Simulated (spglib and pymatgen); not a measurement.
**TcBr3 structure problem**

An unreduced description of a crystal follows.

```cif
data_Br6Tc2
_chemical_formula_sum 'Br6 Tc2'
_space_group_name_H-M_alt 'P 1'
_space_group_IT_number 1
_cell_length_a 9.16352
_cell_length_b 9.16352
_cell_length_c 6.29372
_cell_angle_alpha 46.621
_cell_angle_beta 46.621
_cell_angle_gamma 42.620
loop_
_space_group_symop_operation_xyz
  'x, y, z'
loop_
_atom_site_label
_atom_site_type_symbol
_atom_site_fract_x
_atom_site_fract_y
_atom_site_fract_z
_atom_site_occupancy
Br1 Br 0.01185 0.57723 0.23083 1
Br2 Br 0.71207 0.87701 0.73083 1
Br3 Br 0.01185 0.17679 0.13127 1
Br4 Br 0.71207 0.17679 0.93105 1
Br5 Br 0.31163 0.87701 0.63127 1
Br6 Br 0.31163 0.57723 0.43105 1
Tc1 Tc 0.01185 0.87701 0.18105 1
Tc2 Tc 0.01185 0.87701 0.68105 1
```

What is the symmetry of this crystal? Give space group, standard cell and sites.

Hexagonal, point group 6/mmm, Pearson symbol hP8; the primitive cell holds 8 atoms. Sites, in one of the equivalent choices of origin:

Space group P6₃/mcm (No. 193); a = b = 6.660 Å, c = 6.294 Å, α = β = 90.00°, γ = 120.00°

```json
[
 {"atom": "Tc", "site": "2b", "symmetry": "-3.m", "x": "0.0000", "y": "0.0000", "z": "0.0000"},
 {"atom": "Br", "site": "6g", "symmetry": "m2m", "x": "0.2998", "y": "0.2998", "z": "0.2500"}
]
```

The structure is the DFT-relaxed one (GGA, GGA+U or r2SCAN) of Materials Project entry mp-1205299. Analysis: spglib and pymatgen, 0.01 Å.
